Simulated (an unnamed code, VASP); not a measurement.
# Si2C2F (zigzag SiC ribbon N=4 F edges): VASP beside the unnamed code

Aim: how closely do two programs agree when they are given the same cell, functional and k mesh? Of the first pair: The structure shown is the start of the unnamed-code relaxation below; VASP solves that cell, so the two are compared at the walk's first step.

Program: the unnamed code. Level of theory: plane waves, with VASP 6.6.1 beside it; PBE. Results are calculated unless marked as measured.

### 1. The structure

The cell holds 10 atoms: 2 F, 4 Si and 4 C. Cell: a = 18.960 Å, b = 7.000 Å, c = 3.100 Å, α = 90.0°, β = 90.0°, γ = 90.0°. Vacuum lies along a and b. The structure's axis is c.

### 2. The unnamed code: relaxation, PBE

The unnamed code runs on its default PAW (the set named soft_2) files.

The two programs are compared at the cell with which this relaxation starts, whose forces are those of its first step.

input.yaml

```yaml
crystal:
  lattice:
    - [18.96, 0.0, 0.0]
    - [0.0, 7.0, 0.0]
    - [0.0, 0.0, 3.1003709455]
  atoms:
    - { symbol: F, position: [0.184599156, 0.5, 0.0] }
    - { symbol: Si, position: [0.273206751, 0.5, 0.0], spin: 0.5 }
    - { symbol: C, position: [0.462025316, 0.5, 0.0] }
    - { symbol: Si, position: [0.556434599, 0.5, 0.0] }
    - { symbol: C, position: [0.745253165, 0.5, 0.0], spin: -0.5 }
    - { symbol: F, position: [0.815400844, 0.5, 0.0] }
    - { symbol: C, position: [0.320411392, 0.5, 0.5] }
    - { symbol: Si, position: [0.414820675, 0.5, 0.5] }
    - { symbol: C, position: [0.603639241, 0.5, 0.5] }
    - { symbol: Si, position: [0.698048523, 0.5, 0.5] }
magnetization:
  spin_polarized: true
kpoints:
  mp_grid: { grid: [1, 1, 26] }
scf:
  occupations: { method: fermi_dirac, width: 0.05 }
hamiltonian:
  xc: pbe
relax:
  cell: { fix: [a, b, alpha, beta, gamma] }
  max_steps: 60
```

Run with:

```bash
dft run input.yaml --threads 8 --pin off --max-ram 16384MiB --backend cpu --events-out ev --progress --plain --runs-dir out
```

Numbers of over 12 decimals in the logs are rounded to 6 here.

The log of the run:

```text
Engine: dft, aarch64-unknown-linux-gnu
Pseudopotentials: kind: paw
Pseudopotential: F, paw, valence charge 7, recommended cutoff 420 eV (normal), F.paw
Pseudopotential: Si, paw, valence charge 4, recommended cutoff 420 eV (normal), Si.paw
Pseudopotential: C, paw, valence charge 4, recommended cutoff 420 eV (normal), C.paw
Functional definition: PBE
  parameter kappa = 0.804
  parameter beta = 0.066725
  exchange = pbe_x(kappa = kappa, mu = beta*pi^2/3)
  correlation = pbe_c(beta = beta)
Crystal: 10 atoms, lattice volume = 411.481 Å³
Basis set: ecut = 420 eV, 8043 PW (Γ), exchange–correlation on 256×96×48 points (8 copies of the dense FFT grid, shifted against one another)
Bands: 34, of which v1, the nominal top of the filled ones, is band 23 counted from 1 (22 counted from 0)
Symmetry: 4 space group operations
Space group: Pmm2 (ITA 25), of the structure as read, at distance tolerance 7.4e-5 Å
Magnetic group: BNS 25.57 (UNI 155), of the structure as read, at distance tolerance 7.4e-5 Å
k-points: 14 of 26
Non-local potential: F, projectors of the file, l = 0: 2, l = 1: 2, l = 2: 1
Non-local potential: Si, projectors of the file, l = 0: 2, l = 1: 2, l = 2: 2
Non-local potential: C, projectors of the file, l = 0: 2, l = 1: 2, l = 2: 1
PAW form: soft (Blöchl's): semilocal exchange-correlation on the pseudo side does not see the compensation charge
PAW one-centre angular grid: F, 110 points (default); XC on 64 Gauss nodes
PAW one-centre angular grid: Si, 110 points (default); XC on 64 Gauss nodes
PAW one-centre angular grid: C, 110 points (default); XC on 64 Gauss nodes
Initial density: superposition of atomic densities (neutral atoms: chi_scale 0, normalization atom)
Starting moments: Σ|m| = 1 μB on 2 of 10 sites
Starting magnetic order: compensated ferrimagnet; no operation exchanges its spin sublattices
Initial wavefunctions: pseudopotential atomic-orbital guess
Functional: x = pbe(κ = 0.804, μ = 0.219515), c = pbe(β = 0.066725)
SCF iter   1: F=—  HF=-5170.162357 eV  |F-HF|=—  |Δ(HF+E_count)|=         —  Δρ=4.19e-2 (↑4.19e-2 ↓4.00e-2)  dr2=3.73e1  dr2_m=8.27e-2  M=-0.000 μB ∫|m|=0.215 μB  β_m=0.30  ethr=3.10e-3  ⟨swp⟩=11.2  Hψ=6201  notcnv=0  defer=1
preconditioner: auto → Resta (q_TF=auto, 1.894 Å⁻¹)  ε∞=2.0  [insulator: Δε(μ)=2.651 eV  Ē_g=11.760 eV  σ=0.050 eV  W_gap=1.00  n_scr=38 (ndim 8)  ℏωp=11.9 eV  f_vac=0.525  D(μ)=0.00/eV (n_scr^D=0)  ε∞_Penn≈2.0  vacuum switching on, ρ_ref=1.0e-2 e/Å³]
spin=Collinear: Resta preconditioning applied to the charge; magnetization (m = ρ↑ − ρ↓) channel mixes plain (no charge-response kernel on spin).
SCF iter   2: F=—  HF=-5161.041482 eV  |F-HF|=—  |Δ(HF+E_count)|=    9.12e0  Δρ=1.69e-2 (↑1.67e-2 ↓1.69e-2)  dr2=5.88e0  dr2_m=2.41e-2  M=-0.006 μB ∫|m|=0.411 μB  β_m=0.30  ethr=3.10e-3  ⟨swp⟩=4.0  Hψ=2279  notcnv=0  defer=143
preconditioner: auto → LDOS  [metal: Δε(μ)=0.022 eV  Ē_g=10.787 eV  σ=0.050 eV  W_gap=0.11  n_scr=38 (ndim 8)  ℏωp=11.9 eV  f_vac=0.538  D(μ)=2.37/eV (n_scr^D=12)]
spin=Collinear: LDOS preconditioning applied to the charge; magnetization (m = ρ↑ − ρ↓) channel mixes plain (no charge-response kernel on spin).
SCF iter   3: F=—  HF=-5160.131026 eV  |F-HF|=—  |Δ(HF+E_count)|=   9.10e-1  Δρ=1.18e-2 (↑9.76e-3 ↓1.18e-2)  dr2=8.51e0  dr2_m=2.20e-2  M=0.085 μB ∫|m|=0.264 μB  β_m=0.30  ethr=3.10e-3  ⟨swp⟩=4.1  Hψ=2265  notcnv=0  defer=84
SCF iter   4: F=—  HF=-5159.673475 eV  |F-HF|=—  |Δ(HF+E_count)|=   4.58e-1  Δρ=6.70e-3 (↑6.57e-3 ↓6.70e-3)  dr2=6.97e-1  dr2_m=7.51e-3  M=0.002 μB ∫|m|=0.385 μB  β_m=0.30  ethr=3.10e-3  ⟨swp⟩=3.4  Hψ=1500  notcnv=0  defer=82
SCF iter   5: F=—  HF=-5159.550604 eV  |F-HF|=—  |Δ(HF+E_count)|=   1.23e-1  Δρ=4.07e-3 (↑4.07e-3 ↓2.02e-3)  dr2=6.64e-1  dr2_m=1.15e-2  M=0.000 μB ∫|m|=0.173 μB  β_m=0.30  ethr=1.52e-3  ⟨swp⟩=3.7  Hψ=1907  notcnv=0  defer=97
SCF iter   6: F=—  HF=-5159.532595 eV  |F-HF|=—  |Δ(HF+E_count)|=   1.80e-2  Δρ=2.14e-3 (↑2.14e-3 ↓1.32e-3)  dr2=2.74e-1  dr2_m=3.68e-3  M=0.002 μB ∫|m|=0.209 μB  β_m=0.30  ethr=1.44e-3  ⟨swp⟩=1.6  Hψ=939  notcnv=0  defer=98
SCF iter   7: F=—  HF=-5159.529299 eV  |F-HF|=—  |Δ(HF+E_count)|=   3.30e-3  Δρ=1.16e-3 (↑1.16e-3 ↓9.58e-4)  dr2=1.04e-1  dr2_m=1.42e-3  M=0.007 μB ∫|m|=0.245 μB  β_m=0.30  ethr=5.97e-4  ⟨swp⟩=1.8  Hψ=953  notcnv=0  defer=99
SCF iter   8: F=—  HF=-5159.527646 eV  |F-HF|=—  |Δ(HF+E_count)|=   1.65e-3  Δρ=7.07e-4 (↑7.07e-4 ↓5.26e-4)  dr2=1.71e-3  dr2_m=1.08e-3  M=0.018 μB ∫|m|=0.304 μB  β_m=0.30  ethr=2.25e-4  ⟨swp⟩=2.6  Hψ=1287  notcnv=0  defer=95
SCF iter   9: F=—  HF=-5159.529122 eV  |F-HF|=—  |Δ(HF+E_count)|=   1.48e-3  Δρ=5.88e-4 (↑5.88e-4 ↓3.97e-4)  dr2=2.25e-3  dr2_m=8.22e-4  M=0.022 μB ∫|m|=0.323 μB  β_m=0.30  ethr=3.71e-6  ⟨swp⟩=2.0  Hψ=1596  notcnv=0  defer=96
[...]
Crystal: 10 atoms, lattice volume = 414.346 Å³
iter 1 solved again at ethr=4.44e-8 eV; its pass at ethr=3.10e-3 eV (dr2=2.04e-5 eV) is discarded
[...]
preconditioner: auto → LDOS  [metal: Δε(μ)=0.093 eV  Ē_g=10.361 eV  σ=0.050 eV  W_gap=0.43  n_scr=38 (ndim 8)  ℏωp=11.8 eV  f_vac=0.576  D(μ)=1.59/eV (n_scr^D=4)]
[...]
Initial wavefunctions: pseudopotential atomic-orbital guess (no wavefunctions were taken with the density)
iter 1 solved again at ethr=6.54e-7 eV; its pass at ethr=3.10e-3 eV (dr2=3.01e-4 eV) is discarded
SCF iter   1: F=—  HF=-5159.776488 eV  |F-HF|=—  |Δ(HF+E_count)|=         —  Δρ=1.95e-5 (↑1.95e-5 ↓1.95e-5)  dr2=7.89e-7  dr2_m=6.85e-10  M=0.017 μB ∫|m|=0.285 μB  β_m=0.30  ethr=6.54e-7  ⟨swp⟩=3.8  Hψ=8736  notcnv=0
preconditioner: auto → LDOS  [metal: Δε(μ)=0.093 eV  Ē_g=10.362 eV  σ=0.050 eV  W_gap=0.43  n_scr=38 (ndim 8)  ℏωp=11.8 eV  f_vac=0.576  D(μ)=1.59/eV (n_scr^D=4)]
spin=Collinear: LDOS preconditioning applied to the charge; magnetization (m = ρ↑ − ρ↓) channel mixes plain (no charge-response kernel on spin).
SCF iter   2: F=—  HF=-5159.776479 eV  |F-HF|=—  |Δ(HF+E_count)|=   9.18e-6  Δρ=1.29e-5 (↑1.29e-5 ↓1.29e-5)  dr2=2.92e-7  dr2_m=3.23e-10  M=0.017 μB ∫|m|=0.285 μB  β_m=0.53  ethr=1.71e-9  ⟨swp⟩=2.5  Hψ=1667  notcnv=0
SCF iter   3: F=—  HF=-5159.776577 eV  |F-HF|=—  |Δ(HF+E_count)|=   9.83e-5  Δρ=2.60e-6 (↑2.60e-6 ↓2.60e-6)  dr2=1.70e-8  dr2_m=4.59e-11  M=0.017 μB ∫|m|=0.285 μB  β_m=0.59  ethr=6.35e-10  ⟨swp⟩=2.0  Hψ=1573  notcnv=0
SCF iter   4: F=—  HF=-5159.776585 eV  |F-HF|=—  |Δ(HF+E_count)|=   7.70e-6  Δρ=4.92e-7 (↑4.92e-7 ↓4.71e-7)  dr2=2.56e-9  dr2_m=5.48e-12  M=0.017 μB ∫|m|=0.285 μB  β_m=0.55  ethr=3.69e-11  ⟨swp⟩=2.2  Hψ=1638  notcnv=0
SCF iter   5: F=—  HF=-5159.776590 eV  |F-HF|=—  |Δ(HF+E_count)|=   4.70e-6  Δρ=2.37e-7 (↑2.37e-7 ↓2.33e-7)  dr2=8.10e-10  dr2_m=2.80e-12  M=0.017 μB ∫|m|=0.285 μB  β_m=0.54  ethr=5.56e-12  ⟨swp⟩=3.0  Hψ=1873  notcnv=0
SCF iter   6: F=—  HF=-5159.776590 eV  |F-HF|=—  |Δ(HF+E_count)|=   3.31e-8  Δρ=1.16e-7 (↑1.10e-7 ↓1.16e-7)  dr2=1.93e-10  dr2_m=5.05e-13  M=0.017 μB ∫|m|=0.285 μB  β_m=0.58  ethr=1.76e-12  ⟨swp⟩=2.0  Hψ=1491  notcnv=0
SCF iter   7: F=-5159.776590 eV  HF=-5159.776590 eV  |F-HF|=1.25e-9  |Δ(HF+E_count)|=   3.51e-9  Δρ=5.66e-8 (↑5.59e-8 ↓5.66e-8)  dr2=4.82e-11  dr2_m=7.37e-13  M=0.017 μB ∫|m|=0.285 μB  ethr=1.00e-12  ⟨swp⟩=4.1  Hψ=2842  notcnv=0
SCF 7 converged in 7 iterations: F = -5159.776590 eV  dr2 = 4.82e-11
relax step   7: F+E_penalty+E_count = -5159.77658986 eV  Δ(F+E_penalty+E_count) = -2.426e-3 eV  max|allowed force component| = 1.430e-3 eV/Å  Δτ_max = 0.0000 Å  P = +0.108 GPa  Ω = 414.346 Å³  fix = [a, b, alpha, beta, gamma]  reactions: a -0.029, b +0.322 GPa  stress off target by 2.95e-2 GPa on what of the cell is left free  SCF on the basis re-selected at this cell (its energy is not comparable with the rows above)  (7 SCF iters)
basis re-selected at this cell: Δ(F+E_penalty+E_count) = -2.426e-3 eV, ΔP = +0.009 GPa vs the last step (what re-selecting the basis moved, of the pressure what is left beyond the Pulay correction that the steps carried, after the strain that the cell walked since its last selection, with what the two solves' SCF thresholds leave and, on support functions, any second-order correction that the steps lacked; it is no m [...]
SCF converged after 7 iterations
Magnetization: 0.0172 μB (23.0086 up, 22.9914 down)
Absolute magnetization: 0.2852 μB (∫|ρ↑−ρ↓|, with the PAW one-centre terms)
Spin contamination: 0.0615 ħ² per cell (⟨S²⟩ above its minimum at these occupations)
Per-site moments (μB) at R_I (Å): [(0.00501217, 0.657696), (0.012819, 0.657696), (-0.00233627, 0.733344), (0.000723807, 0.734165), (-0.028629, 0.567607), (-0.012176, 0.567607), (-0.013478, 0.724981), (0.00140881, 0.733344), (-0.00221172, 0.734165), (0.00171109, 0.735900)]
Free energy (F): -5159.776590 eV
Harris-Foulkes:  -5159.776590 eV  (|F-HF|=1.25e-9)
Internal energy: -5159.763513 eV  (E = F + TS)
E sigma→0 (E₀):  -5159.770052 eV
Entropy (-TS):   -0.013077 eV (-1.308 meV/atom)
Fermi energy:    -0.590455 eV
--- Per-component energies (eV) ---
  E_band       = -437.815265
  E_kinetic    = 935.989354
  E_local      = -6202.228152  (includes V_loc(G=0)·N_el)
  E_nonlocal   = 356.861932
  E_hartree    = 2633.145911
  E_xc         = -570.534982
  E_vxc        = -626.590221  (∫ρ·V_xc dr)
  E_paw        = -2848.798205  (= ΣΔE_a)
  E_vpaw       = -168.144142  (= ΣTr[D̂ρ^β])
  E_aug_tail   = 0.004158  (compensation charges beyond the density's cutoff)
  E_ewald      = 535.796470
  E_smearing   = -0.013077  (= −TS)
  E_closure    = -0.000000  (closes the sum)
  Σ components = -5159.776590   (vs F -5159.776590, Δ=0.00e0)
--- Forces (eV/Å), atoms counted from 1 ---
  atom   1  F     -0.00024104    -0.00000000    -0.00000000
  atom   2  Si     0.00025059     0.00000000     0.00000000
  atom   3  C     -0.00082109    -0.00000000    -0.00000000
  atom   4  Si    -0.00039939    -0.00000000    -0.00000000
  atom   5  C      0.00010898     0.00000000     0.00000000
  atom   6  F      0.00029657     0.00000000    -0.00000000
  atom   7  C      0.00046184     0.00000000    -0.00000000
  atom   8  Si    -0.00068048    -0.00000000     0.00000000
  atom   9  C      0.00142474     0.00000000     0.00000000
  atom  10  Si    -0.00045426    -0.00000000    -0.00000000
  max |Σ_I F_I| component: 5.35e-5 eV/Å
--- Stress (GPa, compression-positive) ---
       -0.028548       0.000000      -0.000000
        0.000000       0.322315      -0.000000
       -0.000000      -0.000000       0.029489
  P = ⅓ Tr σ = 0.1078 GPa (1.078 kbar)
--- Relaxed structure (6 steps of the walk, 6 accepted, 1 SCFs on fresh bases) ---
  F+E_penalty+E_count = -5159.77658986 eV   max|allowed force component| = 1.430e-3 eV/Å   (the final SCF, on the basis selected at the relaxed cell)
  cell:  # Å, volume = 414.3461 Å³
    - [18.96, 0, 0]
    - [0, 7.0, 0]
    - [0, 0, 3.121956]
  atoms:
    - { symbol: F, position: [0.192306, 0.5, 0.0] }
    - { symbol: Si, position: [0.276400, 0.5, 0.0] }
    - { symbol: C, position: [0.460025, 0.5, 0] }
    - { symbol: Si, position: [0.555918, 0.5, 0.0] }
    - { symbol: C, position: [0.742337, 0.5, 0] }
    - { symbol: F, position: [0.814912, 0.5, 0.0] }
    - { symbol: C, position: [0.318996, 0.5, 0.500000] }
    - { symbol: Si, position: [0.415150, 0.5, 0.500000] }
    - { symbol: C, position: [0.601012, 0.5, 0.500000] }
    - { symbol: Si, position: [0.696783, 0.5, 0.500000] }
```

Elapsed: 62 s, on 8 threads of Arm Neoverse V1, shared host.

(Part 1 of 2 ends here.)

[Lines on the potential files, build, host, timing and source positions are cut from VASP's logs without a mark.]

[Logs are printed without paths, hosts, clocks, repeated set-up lines and the standing remarks that a program may print on its own settings, such as how far it seeks lower states.]

[Hosts, paths, dates, database ids (printed as entryN), source tags and the programs' standing remarks are cut or masked in the printed files.]

[VASP runs that did not converge can be left out without a line of their own.]
